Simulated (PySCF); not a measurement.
Gas-phase reaction: 2 H₂S + 3 O₂ = 2 SO₂ + 2 H₂O

Method: PySCF energies plus ideal-gas RRHO corrections (1 bar). The comparison is the NASA 1993 polynomial table, which mixes measured and estimated data. † marks an energy on the PBE0/def2-TZVP geometry and frequencies. MP2 and CCSD(T) freeze the core. Open shells (unrestricted): O₂ (multiplicity 3); the rest are closed-shell singlets. MP2 isn't extrapolated to the basis-set limit. CCSD(T) isn't extrapolated to the basis-set limit. Warning, large T1 diagnostic: SO₂ (CCSD(T)/def2-TZVPP†).

CCSD(T)/def2-TZVPP† gives ΔH°(298 K) = -955.1 kJ.

Problem. What does MP2/def2-TZVPP† give, and where does the table lie?

Solution. MP2/def2-TZVPP†: -1070.2 kJ. Table: -1036.3 kJ.
